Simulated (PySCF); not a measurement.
Gas-phase reaction: GeHCl3 + 2 Ge2H6 + 2 HCl → 5 GeH3Cl

Energies from PySCF, thermal terms from the rigid-rotor harmonic-oscillator model, ideal gas at 1 bar. † marks an energy on the PBE0/def2-TZVP geometry and frequencies; other levels use their own. MP2 and CCSD(T) freeze the core. 6-31G* has spherical d functions here. All species are closed-shell singlets. B3LYP is the form with VWN-RPA correlation. Ge: all electrons, no relativistic terms. MP2 isn't extrapolated to the basis-set limit; its ΔH°(298 K) is -69.0 kJ in def2-SVP and -68.4 kJ in def2-TZVPP. CCSD(T) isn't extrapolated to the basis-set limit; its ΔH°(298 K) is -65.8 kJ in def2-SVP and -64.0 kJ in def2-TZVPP. The harmonic model lacks anharmonicity and excited electronic states, which grow with temperature; levels with a mode under 35 cm⁻¹ are left out. Internal rotation in Ge2H6 is treated as a harmonic vibration of one conformer, which makes the entropy rough.

ΔH° and ΔS° at 298 K: B3LYP/6-31G* -100 kJ, 16 J/K; B3LYP/def2-TZVP† -85 kJ, 17 J/K; CCSD(T)/def2-SVP† -66 kJ, 17 J/K; M06-2X/def2-TZVP† -110 kJ, 17 J/K; MP2/def2-SVP† -69 kJ, 17 J/K.

Task: With the heat capacities included, give log10 K (1 bar) at 800, 1200, 1800, 2000, 2500 K from B3LYP/6-31G*, B3LYP/def2-TZVP†, CCSD(T)/def2-SVP†, M06-2X/def2-TZVP†, MP2/def2-SVP†.

Result: 
```csv
T (K),B3LYP/6-31G*,B3LYP/def2-TZVP†,CCSD(T)/def2-SVP†,M06-2X/def2-TZVP†,MP2/def2-SVP†
800,6.8,5.9,4.7,7.5,4.9
1200,4.4,3.8,2.9,4.9,3.1
1800,2.7,2.3,1.7,3.0,1.8
2000,2.3,2.0,1.5,2.6,1.6
2500,1.7,1.4,1.0,2.0,1.1
```
